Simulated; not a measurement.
# YBe (built on the sites of a database entry of YMg): phonons and vibrational spectra, part 2 of 2

Aim: the vibrations of YBe (built on the sites of a database entry of YMg), their spectra, and whether the structure is stable.

DFT r2SCAN, scalar-relativistic, plane waves, PAW.

So far. Step 3 (Bringing the structure to rest): Little changed from the start: no atom moved by 0.005 Å and no cell edge by 0.1 %. The relaxed cell has a = 3.429 Å (conventional setting).

The structure was built from a prototype and need not be the compound's stable phase.

**4. Tight relaxation**

Phonons need a cell at rest on their own settings, so the relaxation is repeated with tight tolerances on forces and stress on the k mesh and occupations of the first response run.

The input, input.yaml:

```yaml
crystal:
  lattice:
    - [3.4289650236, 0.0, 0.0]
    - [0.0, 3.4289650236, 0.0]
    - [0.0, 0.0, 3.4289650236]
  atoms:
    - { symbol: "Y", position: [0.5, 0.5, 0.5] }
    - { symbol: Be, position: [0.0, 0.0, 0.0] }
kpoints:
  mp_grid: { grid: [12, 12, 12] }
hamiltonian:
  xc: r2scan
scf:
  occupations: { method: methfessel_paxton, width: 0.15 }
output:
  forces: true
  stress: true
  eigenvalues: true
relax:
  adjacent_minimum: "off"
  f_tol: 0.001
  max_steps: 60
  cell: { stress_tol: 0.01 }
```

Command:

```console
$ dft run input.yaml --threads 4 --pin off --max-ram 7168MiB --backend cpu --events-out ev --progress --plain --runs-dir out
```

Numbers of over 12 decimals in the logs are rounded to 6 here.

Log:

```text
[...]
Crystal: 2 atoms, lattice volume = 40.317 Å³
Basis set: ecut = 500 eV, 1021 PW (Γ), exchange–correlation on 108×108×108 points (64 copies of the dense FFT grid, shifted against one another)
Bands: 11, of which v1, the nominal top of the filled ones, is band 7 counted from 1 (6 counted from 0)
Symmetry: 48 space group operations
[...]
k-points: 84 of 1728
[...]
k-point 83: bands = [... 3 lower, -14.4229, 6.7775, 6.7775, 6.7775, 10.2369, 15.2022, 15.2022, 15.2022]
--- Relaxed structure (3 steps of the walk, 2 accepted, 1 SCFs on fresh bases) ---
[...]
cell:  # Å, volume = 40.3616 Å³
    - [3.430227, 0.0, 0.0]
    - [0, 3.430227, 0.0]
    - [0.0, 0.0, 3.430227]
  atoms:
    - { symbol: Y, position: [0.5, 0.5, 0.5] }
    - { symbol: Be, position: [0, 0, 0.0] }
[key lines of the parts left out:]
SCF converged after 4 iterations
Free energy (F): -3952.943391 eV
Fermi energy:    8.940531 eV
P = ⅓ Tr σ = -0.0001 GPa (-0.001 kbar)
```

Elapsed: 17 s, on 4 threads of AMD EPYC 7R43, shared host; peak memory 0.49 GiB; 38 s of CPU time.

Little changed from the start: no atom moved by 0.005 Å and no cell edge by 0.1 %.

This step gave:

```
pressure        : -8.20e-5 GPa
volume per atom : 20.18 Å³
```

The forces vanish by symmetry and the pressure is 0.000 GPa, within the tolerances set. The cell now holds 20.18 Å³/atom.

**5. Zone-centre response**

The zone centre comes first: it holds the modes that light can see, as far as symmetry allows. No field response is asked, since the mesh shows no gap.

input.yaml, the sections that differ from step 4:

```yaml
crystal:
  lattice:
    - [3.4302268879, 0.0, 0.0]
    - [0.0, 3.4302268879, 0.0]
    - [0.0, 0.0, 3.4302268879]
  atoms:
    - { symbol: "Y", position: [0.5, 0.5, 0.5] }
    - { symbol: Be, position: [0.0, 0.0, 0.0] }
output:
  eigenvalues: true
phonons:
  method: dfpt
# kpoints, hamiltonian, scf: as in step 4
# relax: removed
```

Log:

```text
[...]
Crystal: 2 atoms, lattice volume = 40.362 Å³
Basis set: ecut = 500 eV, 1021 PW (Γ), exchange–correlation on 135×135×135 points (125 copies of the dense FFT grid, shifted against one another)
Bands: 11, of which v1, the nominal top of the filled ones, is band 7 counted from 1 (6 counted from 0)
Symmetry: 48 space group operations
k-points: 196 of 1728 (irreducible under 8 space group operations, time reversal used)
[...]
SCF iter   1: F=—  HF=-3952.907762 eV  |F-HF|=—  |Δ(HF+E_count)|=         —  Δρ=4.54e-3  dr2=9.34e-3  dr2_τ=1.60e-2  ethr=1.77e-3  ⟨swp⟩=5.3  Hψ=13184  notcnv=0
[...]
SCF iter   9: F=-3952.943393 eV  HF=-3952.943393 eV  |F-HF|=2.73e-12  |Δ(HF+E_count)|=  1.05e-10  S|Δr|=    0.00e0  Δρ=6.73e-8  dr2=6.18e-13  dr2_τ=3.33e-13  ethr=1.00e-12  ⟨swp⟩=4.3  Hψ=10136  notcnv=0
SCF 1 converged in 9 iterations: F = -3952.943393 eV  dr2 = 6.18e-13
[...]
DFPT response loops at Γ: preconditioner auto → Kerker (q_TF=auto, 2.259 Å⁻¹) (partly filled bands, converged f_vac=0.000); β = 1.00, the filter's whole step (`scf.mixing.beta` (0.50) is not read by the response loops under this deck's `scf.mixing.preconditioner`; to damp them name `kerker` or `kerker_dos`, under which they read `scf.mixing.beta`, and type it under 1.00, their step now; both keys bind the ground state too); Broyden in place of MSR1
SCF converged after 9 iterations
[...]
Free energy (F): -3952.943393 eV
[...]
Internal energy: -3952.944368 eV  (E = F + TS)
E sigma→0 (E₀):  -3952.943637 eV
Entropy (-TS):   0.000976 eV (0.488 meV/atom)
Fermi energy:    8.940532 eV
[...]
--- Band table (eV; the first three rows and the last of 196) ---
  k-point 0: bands = [... 3 lower, -14.0800, 2.3831, 8.9373, 8.9373, 13.3407, 13.3407, 13.3407, 14.1843]
  k-point 1: bands = [... 3 lower, -14.0767, 2.4955, 8.9081, 8.9889, 12.8196, 12.8196, 13.2369, 14.2058]
  k-point 2: bands = [... 3 lower, -14.0678, 2.8217, 8.7256, 9.1364, 12.0975, 12.0975, 13.1538, 14.2654]
  k-point 195: bands = [... 3 lower, -14.4229, 6.7775, 6.7775, 6.7775, 10.2369, 15.2022, 15.2022, 15.2022]
--- Phonons (Γ-DFPT): 2 representative perturbations + reference, on 196 of 1728 k-points (Σ response iterations 12) ---
  k mesh reduced under 8 symmetry operations, with k and −k counted as one. Each operation leaves every solved perturbation unchanged. A smaller set is not considered because the functional reads the kinetic-energy density
  ASR residual: 6.702e-5 → 0.000e0 eV/Å²; symmetrization residual: 3.764e-6 eV/Å²
  ASR residual per site (eV/Å²): 1.15e-5 6.70e-5
  Γ frequencies (cm⁻¹): 0.00 0.00 0.00 359.89 359.89 359.89
  non-analytic LO–TO correction: not included (Born effective charges unavailable; polar crystals: no LO–TO splitting at Γ)
```

Wall time 45 s (4 threads); peak memory 1.1 GiB; 2 min of CPU time.

Reading the cycles: dr2 is the Hartree energy of the density residual (eV), the measure of convergence; HF is the Harris–Foulkes estimate of the energy, which meets the free energy F at convergence.

This step gave:

```
sum-rule residual before enforcement                    : 6.70e-5 eV/Å²
point group                                             : m-3m
highest optical mode at the zone centre (no LO-TO term) : 359.9 cm⁻¹
lowest optical zone-centre mode                         : 359.9 cm⁻¹
```

Patterns of degenerate modes are one choice out of their space. Modes at Γ, with each element's share of the kinetic energy:

| mode | frequency (cm⁻¹) | symmetry | Y % | Be % |
| --- | --- | --- | --- | --- |
| 1 | 0.0 | acoustic | 91 | 9 |
| 2 | 0.0 | acoustic | 91 | 9 |
| 3 | 0.0 | acoustic | 91 | 9 |
| 4 | 359.9 | T1u | 9 | 91 |
| 5 | 359.9 | T1u | 9 | 91 |
| 6 | 359.9 | T1u | 9 | 91 |

Displacements in mode 5 (359.9 cm⁻¹), the largest set to 1:
```
Y1  -0.10  0.00  0.00
Be2  1.00  0.00  0.00
```

Before it was imposed, the acoustic sum rule was missed by 6.7e-5 eV/Å². Small misses are needed for a sound result but don't prove that mesh and cutoff are converged. The lowest optical mode is real, 360 cm⁻¹.

**6. Response at finite wavevector**

Stability and thermal properties need the whole zone. Linear response on a 4×4×4 q mesh gives force constants as far as a supercell of that size would.

input.yaml, as its differences from that of step 5:

```diff
@@ -18 +18,8 @@
   method: dfpt
+  qmesh: [4, 4, 4]
+  temperatures: { t_max: 1000, t_step: 50 }
+  qpath:
+    path:
+      - [[0.0, 0.0, 0.0], [0.0, 0.5, 0.0], [0.5, 0.5, 0.0], [0.0, 0.0, 0.0], [0.5, 0.5, 0.5], [0.0, 0.5, 0.0]]
+      - [[0.5, 0.5, 0.5], [0.5, 0.5, 0.0]]
+    npoints: 10
```

Log:

```text
[...]
Crystal: 2 atoms, lattice volume = 40.362 Å³
Basis set: ecut = 500 eV, 1021 PW (Γ), exchange–correlation on 135×135×135 points (125 copies of the dense FFT grid, shifted against one another)
Bands: 11, of which v1, the nominal top of the filled ones, is band 7 counted from 1 (6 counted from 0)
Symmetry: 48 space group operations
k-points: 196 of 1728 (irreducible under 8 space group operations, time reversal used)
[...]
SCF iter   1: F=—  HF=-3952.907762 eV  |F-HF|=—  |Δ(HF+E_count)|=         —  Δρ=4.54e-3  dr2=9.34e-3  dr2_τ=1.60e-2  ethr=1.77e-3  ⟨swp⟩=5.3  Hψ=13184  notcnv=0
[...]
SCF iter   9: F=-3952.943393 eV  HF=-3952.943393 eV  |F-HF|=2.73e-12  |Δ(HF+E_count)|=  1.05e-10  S|Δr|=    0.00e0  Δρ=6.73e-8  dr2=6.18e-13  dr2_τ=3.33e-13  ethr=1.00e-12  ⟨swp⟩=4.3  Hψ=10136  notcnv=0
SCF 1 converged in 9 iterations: F = -3952.943393 eV  dr2 = 6.18e-13
[...]
phonons: the bands overlap, so this run is a metal and interpolates without the dipole-dipole term. If the crystal is really an insulator or semiconductor, its LO-TO splitting is missing
[...]
NSCF: frozen V_eff on 84 k-points
[...]
SCF converged after 9 iterations
[...]
Free energy (F): -3952.943393 eV
[...]
Internal energy: -3952.944368 eV  (E = F + TS)
E sigma→0 (E₀):  -3952.943637 eV
Entropy (-TS):   0.000976 eV (0.488 meV/atom)
Fermi energy:    8.940532 eV
[...]
--- Band table (eV; the first three rows and the last of 196) ---
  k-point 0: bands = [... 3 lower, -14.0800, 2.3831, 8.9373, 8.9373, 13.3407, 13.3407, 13.3407, 14.1843]
  k-point 1: bands = [... 3 lower, -14.0767, 2.4955, 8.9081, 8.9889, 12.8196, 12.8196, 13.2369, 14.2058]
  k-point 2: bands = [... 3 lower, -14.0678, 2.8217, 8.7256, 9.1364, 12.0975, 12.0975, 13.1538, 14.2654]
  k-point 195: bands = [... 3 lower, -14.4229, 6.7775, 6.7775, 6.7775, 10.2369, 15.2022, 15.2022, 15.2022]
[...]
ASR residual: 6.702e-5 → 0.000e0 eV/Å²; symmetrization residual: 3.764e-6 eV/Å²
  ASR residual per site (eV/Å²): 1.15e-5 6.70e-5
  Γ frequencies (cm⁻¹): 0.00 0.00 0.00 359.89 359.89 359.89
--- Phonons (arbitrary-q DFPT): 10 irreducible q on the 4×4×4 mesh ---
  q = [0.0000, 0.0000, 0.0000] (star 1, of the zone-centre solve; hermiticity 1.93e-6, symmetrization 2.43e-14): -0.00 -0.00 0.00 359.89 359.89 359.89
  q = [0.0000, 0.0000, 0.2500] (star 6, 4 solved perturbations in 1848 linear systems a pass and spin channel, the states on 588 of 1728 k-point pairs; hermiticity 1.20e-6, symmetrization 6.54e-14): 77.69 77.69 110.17 331.15 367.72 367.72
[...]
q = [0.0000, 0.2500, -0.5000] (star 12, 6 solved perturbations on 588 of 1728 k-point pairs; hermiticity 4.73e-7, symmetrization 2.16e-14): 88.99 102.02 133.88 233.21 317.73 384.66
[...]
sum rule: each row above includes the acoustic sum rule's correction from the zone centre's row sums; it moved no ω² by more than (1.42 cm⁻¹)²
  mesh force constants: q→R imaginary residual 2.12e-18; ASR residual 6.702e-5 → 0.000e0 eV/Å²; symmetrization residual 2.665e-15 eV/Å²
  interpolated dispersion: 62 rows × 6 modes
  density of states and harmonic sums: on the 20×20×20 q-mesh, interpolated from the force constants of a 4×4×4 supercell (no non-analytic term)
  largest difference from the sums on the solved wave vectors: F 7.34e-3 eV, S 1.13e-5 and C_V 4.01e-6 eV/K
  zero-point energy: 0.079961 eV/cell   skipped modes (ω ≤ 0): 3   left out of the sums: 6.25e-5 of the cell's modes: C_V's classical limit lies that fraction below 3 k_B per atom; for a crystal, a wire or a layer, F and S can be off by more, and a phonons.interpolated_qmesh denser along its periods is the remedy for the sampling
```

The job ended after 29 min (4 threads; peak memory 1.8 GiB; 79 min of CPU time).

This step gave:

```
lowest frequency on the path                               : 0 cm⁻¹
highest frequency on the path or at a solved wavevector    : 392.3 cm⁻¹
mean frequency                                             : 215 cm⁻¹
Debye temperature (second moment)                          : 451 K
logarithmic mean frequency                                 : 182.6 cm⁻¹
lowest mode on the q mesh (acoustic modes at Γ apart)      : 42.17 cm⁻¹
zero-point energy per atom                                 : 39.98 meV
heat capacity at 300 K                                     : 22.43 J/(mol atoms K)
vibrational entropy at 300 K                               : 29.58 J/(mol atoms K)
edges of the widest gap between branches, on path and mesh : 177.6, 226.5 cm⁻¹
```

Frequencies (cm⁻¹) solved at each irreducible wavevector; negative means imaginary. Frequencies by wavevector, by row:

| q in reciprocal lattice units | star | mode 1 | mode 2 | mode 3 | mode 4 | mode 5 | mode 6 |
| --- | --- | --- | --- | --- | --- | --- | --- |
| 0 0 0 | 1 | 0 | 0 | 0 | 359.9 | 359.9 | 359.9 |
| 0 0 0.25 | 6 | 77.7 | 77.7 | 110.2 | 331.1 | 367.7 | 367.7 |
| 0 0 -0.5 | 3 | 111.2 | 111.2 | 163.9 | 270.3 | 373.8 | 373.8 |
| 0 0.25 0.25 | 12 | 83 | 85.4 | 137.7 | 318.5 | 321.7 | 376.9 |
| 0 0.25 -0.5 | 12 | 89 | 102 | 133.9 | 233.2 | 317.7 | 384.7 |
| 0 -0.5 -0.5 | 3 | 42.2 | 42.2 | 52.8 | 255.3 | 255.3 | 392.3 |
| 0.25 0.25 0.25 | 8 | 113.2 | 122.1 | 122.1 | 322.9 | 337.2 | 337.2 |
| 0.25 0.25 -0.5 | 12 | 70.2 | 143.3 | 149.2 | 227.7 | 336.6 | 343.2 |
| 0.25 -0.5 -0.5 | 6 | 125.8 | 125.8 | 135.4 | 247.8 | 247.8 | 358.2 |
| -0.5 -0.5 -0.5 | 1 | 177.6 | 177.6 | 177.6 | 266 | 266 | 266 |

Interpolated from a 4×4×4 q mesh. Phonon branches along the path, in cm⁻¹:

| point | branch 1 | branch 2 | branch 3 | branch 4 | branch 5 | branch 6 |
| --- | --- | --- | --- | --- | --- | --- |
| Γ | 0 | 0 | 0 | 360 | 360 | 360 |
| halfway | 78 | 78 | 110 | 331 | 368 | 368 |
| X | 111 | 111 | 164 | 270 | 374 | 374 |
| halfway | 89 | 102 | 134 | 233 | 318 | 385 |
| M | 42 | 42 | 53 | 255 | 255 | 392 |
| halfway | 83 | 85 | 138 | 318 | 322 | 377 |
| Γ | 0 | 0 | 0 | 360 | 360 | 360 |
| halfway | 113 | 122 | 122 | 323 | 337 | 337 |
| R | 178 | 178 | 178 | 266 | 266 | 266 |
| halfway | 70 | 143 | 149 | 228 | 337 | 343 |
| X | 111 | 111 | 164 | 270 | 374 | 374 |
| jump to R | 178 | 178 | 178 | 266 | 266 | 266 |
| halfway | 126 | 126 | 135 | 248 | 248 | 358 |
| M | 42 | 42 | 53 | 255 | 255 | 392 |

The phonon branches as a text plot (rows in cm⁻¹):

```
    384 |         ************                                ***
    368 |*********            ******                  ****
    351 |***      *            *** *****             **      *
    335 |   *      *          *        **           *       *
    319 |    *               *          ***        *       *
    302 |     *     *      **            ***      *
    286 |            *     **              **    *
    270 |      ***    *  **                 *****       ***
    253 |         *   ****                       *     *   ******
    237 |          ***                            **  *
    221 |                                           **
    204 |
    188 |
    172 |       *                           *******      **
    155 |      * **                        *     ****  **  **
    139 |     *    *       ***           ** *       ***     **
    123 |    *      *     *   *        **  *      *   **     *
    106 |   * ****** *   *     *     ******            ***
     90 |    *     ** *   ****      *              *  *       *
     74 |  **       **   **   * *    **             **         *
     57 |  *          ***      *    *                          **
     41 | *            *        ** *                            *
     25 |*                       * *
      8 |                        **
         Γ      X      M          Γ            R        X|R     M
```

Tetrahedra on a 20×20×20 mesh, mean over bins of 5 cm-1. Interpolated from a 4×4×4 q mesh. Table of phonon density of states by wavenumber; read off at these points:

| wavenumber (cm⁻¹) | phonon density of states (1/cm⁻¹/cell) |
| --- | --- |
| 2 | 0 |
| 18 | 3.3e-4 |
| 28 | 7.8e-4 |
| 42 | 0.00193 |
| 58 | 0.00756 |
| 68 | 0.0159 |
| 82 | 0.0336 |
| 88 | 0.0483 |
| 98 | 0.0326 |
| 112 | 0.0289 |
| 122 | 0.0251 |
| 138 | 0.0486 |
| 152 | 0.0157 |
| 162 | 0.00781 |
| 178 | 6.2e-4 |
| 192 | 0 |
| 202 | 0 |
| 218 | 0 |
| 232 | 0.00794 |
| 242 | 0.0154 |
| 252 | 0.0239 |
| 258 | 0.0197 |
| 272 | 0.0150 |
| 282 | 0.0132 |
| 298 | 0.0132 |
| 312 | 0.0129 |
| 328 | 0.0147 |
| 338 | 0.0154 |
| 352 | 0.0218 |
| 368 | 0.0384 |
| 372 | 0.0397 |
| 378 | 0.0271 |
| 392 | 0.00356 |

The partial phonon density of states has structure finer than the step of the table below, so its rows give means over 10 cm⁻¹, whole bins alone (the curve runs from -10 to 414 cm⁻¹). Peaks (cm⁻¹: height): Be 251.3: 0.0216, 275.3: 0.0196, 304.6: 0.0184, 328.6: 0.0211, 347.2: 0.0256, 371.2: 0.0374; Y 88.6: 0.0425, 139.3: 0.0456.

Phonopy on the run's constants, 17x17x17 mesh, Gaussian sigma 3.0 cm-1. Interpolated from a 4×4×4 q mesh. The partial phonon density of states by wavenumber; means over each step; values in 1/cm⁻¹/cell:

| wavenumber (cm⁻¹) | Be | Y |
| --- | --- | --- |
| 0 | 5.3e-6 | 4.7e-5 |
| 10 | 3.9e-6 | 5.5e-5 |
| 20 | 4.8e-5 | 4.8e-4 |
| 30 | 8.0e-5 | 8.6e-4 |
| 40 | 2.0e-4 | 0.00185 |
| 50 | 7.5e-4 | 0.00383 |
| 60 | 0.00131 | 0.00842 |
| 70 | 0.00223 | 0.0167 |
| 80 | 0.00261 | 0.0266 |
| 90 | 0.00329 | 0.0378 |
| 100 | 0.00234 | 0.0286 |
| 110 | 0.00215 | 0.0269 |
| 120 | 0.00174 | 0.0235 |
| 130 | 0.00175 | 0.0285 |
| 140 | 0.00151 | 0.0398 |
| 150 | 7.5e-4 | 0.0196 |
| 160 | 3.4e-4 | 0.01000 |
| 170 | 9.3e-5 | 0.00458 |
| 180 | 5.4e-6 | 8.0e-4 |
| 190 | 0 | 2.3e-6 |
| 200 | 0 | 0 |
| 210 | 0 | 0 |
| 220 | 2.0e-4 | 4.0e-5 |
| 230 | 0.00555 | 0.00127 |
| 240 | 0.0102 | 0.00269 |
| 250 | 0.0194 | 0.00478 |
| 260 | 0.0141 | 0.00294 |
| 270 | 0.0132 | 0.00138 |
| 280 | 0.0159 | 0.00170 |
| 290 | 0.00735 | 5.4e-4 |
| 300 | 0.0144 | 9.1e-4 |
| 310 | 0.0130 | 7.0e-4 |
| 320 | 0.00959 | 4.3e-4 |
| 330 | 0.0184 | 7.1e-4 |
| 340 | 0.0129 | 4.5e-4 |
| 350 | 0.0221 | 7.6e-4 |
| 360 | 0.0308 | 0.00111 |
| 370 | 0.0357 | 6.8e-4 |
| 380 | 0.0252 | 1.4e-4 |
| 390 | 0.0105 | 1.2e-5 |
| 400 | 3.8e-4 | 0 |

Second derivatives of the energy by pair, one row for each kind of neighbour of each atom listed. Each entry sums the pair over the periodic images of the supercell that the q mesh stands for, and in a polar crystal it holds the long-range dipole part too. Force constants by pair, by row:

| atom | neighbour | distance (Å) | third of the trace (eV/Å²) | along the pair's line (eV/Å²) |
| --- | --- | --- | --- | --- |
| Y1 | itself | 0 | 5.811 | – |
| Y1 | Be | 2.971 | -0.4378 | -1.142 |
| Y1 | Y | 3.43 | -0.4407 | -1.301 |
| Y1 | Y | 4.851 | 0.0986 | 0.304 |
| Y1 | Be | 5.688 | -0.0169 | -0.0219 |
| Y1 | Y | 5.941 | -0.0815 | -0.3154 |
| Y1 | Y | 6.86 | 0.0629 | -0.0372 |
| Y1 | Be | 7.476 | -0.0019 | -0.0168 |
| Be2 | itself | 0 | 3.314 | – |
| Be2 | Y | 2.971 | -0.4378 | -1.142 |
| Be2 | Be | 3.43 | 0.1838 | 0.7471 |
| Be2 | Be | 4.851 | -8.00e-4 | -0.0267 |
| Be2 | Y | 5.688 | -0.0169 | -0.0219 |
| Be2 | Be | 5.941 | -0.0365 | -0.0685 |
| Be2 | Be | 6.86 | -0.0563 | -0.2074 |
| Be2 | Y | 7.476 | -0.0019 | -0.0168 |

Harmonic thermodynamic functions per atom, from the density of states. Interpolated from a 4×4×4 q mesh. Thermodynamic functions, by row:

| T (K) | F_vib (meV/atom) | S (J/mol-atom/K) | C_V (J/mol-atom/K) |
| --- | --- | --- | --- |
| 0 | 39.98 | 0 | 0 |
| 50 | 39.56 | 2.894 | 6.113 |
| 100 | 36.39 | 9.395 | 12.96 |
| 200 | 20.4 | 20.95 | 19.96 |
| 300 | -6.01 | 29.58 | 22.43 |
| 400 | -40.23 | 36.2 | 23.46 |
| 500 | -80.58 | 41.49 | 23.97 |
| 600 | -125.9 | 45.89 | 24.26 |
| 700 | -175.5 | 49.64 | 24.44 |
| 800 | -228.7 | 52.91 | 24.55 |
| 900 | -285 | 55.81 | 24.63 |
| 1000 | -344.2 | 58.41 | 24.69 |

Harmonic mean-square displacement, third of the trace. Interpolated from a 4×4×4 q mesh. Mean square displacements, by row:

| T (K) | Y1 U_eq (Å²) | Be2 U_eq (Å²) |
| --- | --- | --- |
| 0 | 0.00179 | 0.00698 |
| 100 | 0.0032 | 0.00857 |
| 300 | 0.00845 | 0.01672 |
| 600 | 0.01667 | 0.03131 |

Symmetry leaves 10 wavevectors to solve. The lowest mode among them, the acoustic zeros apart, lies at q = (0, -0.5, -0.5) and is real, 42.2 cm⁻¹.

**7. Outcome**

* space group after relaxation (within 0.01 Å): Pm-3m
* volume per atom: 20.2 Å³
* electronic character: no gap on this mesh
* highest optical mode at the zone centre (no LO-TO term): 360 cm⁻¹
* lowest optical zone-centre mode: 360 cm⁻¹
* lowest mode on the q mesh (acoustic modes at Γ apart): 42.2 cm⁻¹
* highest frequency on the path or at a solved wavevector: 392 cm⁻¹
* zero-point energy per atom: 40.0 meV
* heat capacity at 300 K: 22.4 J/(mol atoms K)
* vibrational entropy at 300 K: 29.6 J/(mol atoms K)
* Debye temperature (second moment): 451 K
* imaginary modes on the 4×4×4 q mesh: none

**Reading.** The structure is a minimum as far as tested: no mode is imaginary at the 10 irreducible wavevectors of the 4×4×4 mesh, and the softest away from the acoustic zeros lies at 42 cm⁻¹. The optical modes at Γ form one degenerate level at 360 cm⁻¹. The highest mode in this list at Γ, 359.9 cm⁻¹, is mostly motion of Be (91 % of the kinetic energy). On the path and the mesh, the widest gap between branches runs from 178 to 226 cm⁻¹. With no gap, or one that is small against the smearing, the frequencies hang on the k mesh and the smearing, most of all near Kohn anomalies. The phonon runs are without spin polarisation, although the cell has an odd electron count. The starting cell was built on a prototype and not taken from a measurement, so the phase need not exist. These are harmonic frequencies at zero temperature: anharmonic shifts, linewidths and thermal expansion are left out.

[Logs are printed without paths, hosts, clocks, repeated set-up lines and the standing remarks that a program may print on its own settings, such as how far it seeks lower states.]

[Hosts, paths, dates, database ids (printed as entryN), source tags and the programs' standing remarks are cut or masked in the printed files.]
